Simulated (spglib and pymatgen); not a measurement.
```cif
data_Al2Hf6Pt
_chemical_formula_sum 'Hf6 Al2 Pt1'
_space_group_name_H-M_alt 'P-62m'
_space_group_IT_number 189
_space_group_name_Hall 'P -6 -2'
_cell_length_a 7.90340
_cell_length_b 7.90340
_cell_length_c 3.33366
_cell_angle_alpha 90.000
_cell_angle_beta 90.000
_cell_angle_gamma 120.000
loop_
_atom_site_label
_atom_site_type_symbol
_atom_site_symmetry_multiplicity
_atom_site_Wyckoff_symbol
_atom_site_fract_x
_atom_site_fract_y
_atom_site_fract_z
_atom_site_occupancy
Hf1 Hf 3 g 0.26695 0.26695 0.50000 1
Hf2 Hf 3 f 0.00000 0.39888 0.00000 1
Al1 Al 2 d 0.33333 0.66667 0.50000 1
Pt1 Pt 1 a 0.00000 0.00000 0.00000 1
```

Decompose the zone-centre vibrations into irreducible representations and say which are IR or Raman active.

Point group -6m2, 9 atoms in the primitive cell, 27 modes. Γ = 2A1' + 2A2' + 7E' + A1'' + 4A2'' + 2E''. Acoustic: E' + A2''. IR active: 6E' + 3A2''. Raman active: 2A1' + 6E' + 2E''. Silent: 2A2' + A1''. (Labels as in phonopy's character tables, standard setting.)

The structure is the DFT-relaxed one (GGA, GGA+U or r2SCAN) of Materials Project entry mp-1079155. (spglib and pymatgen; tolerance 0.01 Å.)
